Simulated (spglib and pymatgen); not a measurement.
```yaml
crystal:
  lattice:
    - [4.17923, 0.00000, 0.00000]
    - [0.00000, 4.17923, 0.00000]
    - [0.00000, 0.00000, 4.17923]
  atoms:
    - { symbol: Tb, position: [0.00000, 0.00000, 0.00000] }
    - { symbol: B, position: [0.50000, 0.50000, 0.50000] }
    - { symbol: Rh, position: [0.00000, 0.50000, 0.50000] }
    - { symbol: Rh, position: [0.50000, 0.00000, 0.50000] }
    - { symbol: Rh, position: [0.50000, 0.50000, 0.00000] }
```

Convert this structure to an XYZ file.


```xyz
5
Lattice="4.1792 0.0000 0.0000 0.0000 4.1792 0.0000 0.0000 0.0000 4.1792" Properties=species:S:1:pos:R:3 pbc="T T T"
Tb     0.0000     0.0000     0.0000
B      2.0896     2.0896     2.0896
Rh     0.0000     2.0896     2.0896
Rh     2.0896     0.0000     2.0896
Rh     2.0896     2.0896     0.0000
```

The structure is the DFT-relaxed one (GGA, GGA+U or r2SCAN) of Materials Project entry mp-3869. (spglib and pymatgen; tolerance 0.01 Å.)
